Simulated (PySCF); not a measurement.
A small calculation by hand: entropy of an ideal gas

F3Si, SMILES F[Si](F)F (connectivity only; charge and spin as stated), charge +1, multiplicity 1.

Coordinates come from a TPSSh-D3(BJ)/def2-TZVP optimisation. The multiplicity is an assumed one; other spin states were not compared. The isomer is the one that the SMILES or the coordinates give; other isomers of the formula were not compared.

TPSSh-D3(BJ)/def2-TZVP (PySCF) gives the harmonic wavenumbers 302, 302, 341, 845, 1182, 1182 cm⁻¹ and the rotational temperatures 0.3660, 0.3660, 0.1830 K. The molar mass is 85.08 g/mol, the symmetry number 6, the spin multiplicity 1.

Problem. Work out the entropy at 298.15 K and 1 atm in the rigid-rotor, harmonic-oscillator model.

Solution. 
Translation (Sackur–Tetrode at 1 atm): S = R[1.5 ln M + 2.5 ln T − 1.16487] = 164.2 J/(mol K).
Rotation: q = (√π/σ) T^1.5/√(θA θB θC) = 9710, S = R[ln q + 3/2] = 88.8 J/(mol K).
Vibration: with u = 1.4388 ν/T, each mode gives R[u/(e^u − 1) − ln(1 − e^−u)]:
| ν (cm⁻¹) | modes | u | S (J/(mol K)) |
|---|---|---|---|
| 302 | 2 | 1.46 | 11.76 |
| 341 | 1 | 1.65 | 5.05 |
| 845 | 1 | 4.08 | 0.73 |
| 1182 | 2 | 5.70 | 0.37 |
These are all the modes. Sum 17.9 J/(mol K).
Spin: R ln 1 = 0.0 J/(mol K).
Total 270.9 J/(mol K); the program's own thermochemistry gives 270.9. Translation makes up 61 % and vibration 7 %. Anharmonicity, hindered rotation and orbital degeneracy are left out.
